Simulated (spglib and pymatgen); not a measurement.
## TiTl₂F₆ in P-3m1

Space group P-3m1 (No. 164); a = b = 5.9191 Å, c = 4.7642 Å, α = β = 90.00°, γ = 120.00°

```csv
atom,site,symmetry,x,y,z
Ti,1a,-3m.,0.0000,0.0000,0.0000
Tl,2d,3m.,0.6667,0.3333,0.3126
F,6i,.m.,0.1522,0.3044,0.2211
```

Question: List all atoms of the conventional cell.

Answer: 9 atoms, in fractional coordinates:

| atom | x | y | z |
|---|---|---|---|
| Ti | 0.0000 | 0.0000 | 0.0000 |
| Tl | 0.3333 | 0.6667 | 0.6874 |
| Tl | 0.6667 | 0.3333 | 0.3126 |
| F | 0.1522 | 0.3044 | 0.2211 |
| F | 0.1522 | 0.8478 | 0.2211 |
| F | 0.3044 | 0.1522 | 0.7789 |
| F | 0.6956 | 0.8478 | 0.2211 |
| F | 0.8478 | 0.1522 | 0.7789 |
| F | 0.8478 | 0.6956 | 0.7789 |

The structure is the DFT-relaxed one (GGA, GGA+U or r2SCAN) of Materials Project entry mp-10402. By spglib and pymatgen, symprec 0.01 Å.
